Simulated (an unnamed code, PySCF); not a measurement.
The pair A = CH4O (SMILES CO) (first 6 atoms), B = AsH3 (SMILES [AsH3]); geometry from B3LYP-D3(BJ)/def2-TZVP.
(charge 0, multiplicity 1):
```xyz
10

C     -0.58174     0.24637    -0.50816
O     -0.49175    -1.04742     0.07154
H     -0.55974     1.03852     0.24853
H     -1.53678     0.29444    -1.02944
H      0.21910     0.42871    -1.23287
H      0.32390    -1.09707     0.58252
As     0.04464    -0.39561     3.29214
H      0.26953     0.01351     4.74353
H     -0.88727    -1.53483     3.67663
H     -1.10690     0.58360     3.11570
```

Correlated levels freeze the cores. Filled d and f shells under p-block atoms count as core. CBS: X⁻³ extrapolation of the correlation energy, Hartree–Fock from the larger set. MP2 and its Hartree–Fock in aug-cc-pVTZ are density fitted.

Codes used: unnamed code; PySCF for the dispersion terms. Each number belongs to the level named beside it.

The monomers are drawn apart, rigid, along the line of their centres of mass. Counterpoise-corrected interaction energies (kcal/mol):

| level | R = 4.679 Å | R = 5.804 Å |
|---|---|---|
| PBE/def2-TZVPPD | -0.6371 | -0.1891 |
| PBE-D3(BJ)/def2-TZVPPD | -1.0198 | -0.3024 |
| wB97M-V/def2-TZVPPD | -0.8170 | -0.2626 |
| MP2/CBS(aug-cc-pVDZ, aug-cc-pVTZ) + ΔCCSD(T)/aug-cc-pVDZ | -0.8402 | -0.2666 |

### Question
R is the distance of the centres of mass. Find the local exponent m of E ∝ R⁻ᵐ between the two points.

### Answer

m = ln(E₁/E₂)/ln(R₂/R₁): PBE/def2-TZVPPD 5.6; PBE-D3(BJ)/def2-TZVPPD 5.6; wB97M-V/def2-TZVPPD 5.3; MP2/CBS(aug-cc-pVDZ, aug-cc-pVTZ) + ΔCCSD(T)/aug-cc-pVDZ 5.3. For scale, two fixed dipoles give m = 3, dipole and quadrupole 4, quadrupoles 5, and dispersion or dipole-induced dipole 6 at long range; at these distances several terms mix, and what is left of overlap and damping shifts m, so it need not match one of them.
